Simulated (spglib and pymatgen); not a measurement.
Simulated powder pattern, Cu Kα, λ = 1.54184 Å (kinematic, ideal powder, no thermal factors, no anomalous dispersion; the 14 strongest lines at most, above 1 %, up to 2θ = 90°):

```json
[
 {"2θ (°)": "29.83", "I/Imax (%)": "8.1"},
 {"2θ (°)": "35.37", "I/Imax (%)": "66"},
 {"2θ (°)": "37.64", "I/Imax (%)": "100"},
 {"2θ (°)": "44.65", "I/Imax (%)": "41"},
 {"2θ (°)": "48.75", "I/Imax (%)": "15"},
 {"2θ (°)": "59.78", "I/Imax (%)": "28"},
 {"2θ (°)": "61.97", "I/Imax (%)": "8.1"},
 {"2θ (°)": "66.47", "I/Imax (%)": "12"},
 {"2θ (°)": "67.94", "I/Imax (%)": "18"},
 {"2θ (°)": "74.82", "I/Imax (%)": "26"},
 {"2θ (°)": "75.93", "I/Imax (%)": "3.0"},
 {"2θ (°)": "78.99", "I/Imax (%)": "13"},
 {"2θ (°)": "80.36", "I/Imax (%)": "11"},
 {"2θ (°)": "88.00", "I/Imax (%)": "2.7"}
]
```

### Question
To which candidate does the pattern belong?
A. GdB2Ru3, P6/mmm (No. 191), a = b = 5.4988 Å, c = 3.0244 Å, α = β = 90.00°, γ = 120.00°
B. Ce(BRu)2, Fddd, origin choice 1 (No. 70), a = 6.5445 Å, b = 8.9967 Å, c = 9.9955 Å, α = β = γ = 90.00°
C. CeB2Ru3, P6/mmm (No. 191), a = b = 5.5188 Å, c = 2.9951 Å, α = β = 90.00°, γ = 120.00°
D. LaCeRu4, F-43m (No. 216), a = b = c = 7.6012 Å, α = β = γ = 90.00°

### Answer
C, CeB2Ru3, P6/mmm (No. 191), a = b = 5.5188 Å, c = 2.9951 Å, α = β = 90.00°, γ = 120.00°

Other candidates: Ce(BRu)2, DFT-relaxed, Materials Project mp-15588; GdB2Ru3, DFT-relaxed, Materials Project mp-22335; LaCeRu4, DFT-relaxed, Materials Project mp-1222913.

Structure: Materials Project mp-5940, relaxed with DFT. Worked out with spglib and pymatgen to 0.01 Å.
